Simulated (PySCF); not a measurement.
Gas-phase reaction: 2 GeH3 + SiCl4 ⇌ H3SiGeH3 + GeCl2 + 2 Cl

Computed with PySCF and rigid-rotor harmonic-oscillator thermochemistry at 1 bar. † marks an energy on the PBE0/def2-TZVP geometry and frequencies; other levels use their own. CCSD(T) freezes the core. 6-31G* has spherical d functions here. Open shells (unrestricted): GeH3 (multiplicity 2), Cl (multiplicity 2, electronic degeneracy 6); the rest are closed-shell singlets. Spin-orbit splitting is ignored; it lowers the true energy and changes the entropy of Cl. B3LYP is the form with VWN-RPA correlation. Ge: all electrons, no relativistic terms. GeH3: computed as isolated molecules; such fragments, hydroxides, amides, oligomers or adducts are transient or little studied in the gas. CCSD(T) isn't extrapolated to the basis-set limit; its ΔH°(298 K) is 359.4 kJ in def2-SVP and 393.9 kJ in def2-TZVPP. The harmonic model lacks anharmonicity and excited electronic states, which grow with temperature; levels with a mode under 35 cm⁻¹ are left out. Internal rotation in H3SiGeH3 is treated as a harmonic vibration of one conformer, which makes the entropy rough.

ΔH° and ΔS° at 298 K: B3LYP/6-31G* 313 kJ, 134 J/K; BLYP/def2-TZVP† 334 kJ, 133 J/K; CCSD(T)/def2-TZVPP† 394 kJ, 133 J/K.

Problem. With the heat capacities included, give log10 K (1 bar) at 500, 1000, 1400, 2000, 2500 K from B3LYP/6-31G*, BLYP/def2-TZVP†, CCSD(T)/def2-TZVPP†.

Solution. 
```csv
T (K),B3LYP/6-31G*,BLYP/def2-TZVP†,CCSD(T)/def2-TZVPP†
500,-25.6,-27.9,-34.2
1000,-9.2,-10.3,-13.5
1400,-4.5,-5.3,-7.5
2000,-0.9,-1.4,-3.0
2500,0.8,0.4,-0.9
```
